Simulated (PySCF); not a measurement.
Gas-phase reaction: 4 H + 3 SiH3 + 3 CH3CO (acetyl) = 2 (CH3)3SiOH + H2SiO

Energies from PySCF (xtb for GFN2), thermal terms from the rigid-rotor harmonic-oscillator model, ideal gas at 1 bar. † marks an energy on the PBE0/def2-TZVP geometry and frequencies; other levels use their own. 6-31G* has spherical d functions here. Open shells (unrestricted): H (multiplicity 2), SiH3 (multiplicity 2), CH3CO (acetyl) (multiplicity 2); the rest are closed-shell singlets. GFN2 has no spin-polarisation term. B3LYP is the form with VWN-RPA correlation. H2SiO: computed as isolated molecules; such fragments, hydroxides, amides, oligomers or adducts are transient or little studied in the gas.

GFN2-xTB gives ΔH°(298 K) = -2671 kJ.

Q: What do BLYP/def2-TZVP†, PBE/def2-SVP, B3LYP/6-31G* give?

A: BLYP/def2-TZVP†: -2254 kJ; PBE/def2-SVP: -2231 kJ; B3LYP/6-31G*: -2269 kJ. For scale, ΔH°(298 K) is -2671 kJ at this level, -2487 kJ at ωB97M-V/def2-TZVP†, and runs from -2671 to -1842 kJ over the 18 levels computed († marks an energy on the PBE0/def2-TZVP geometry).
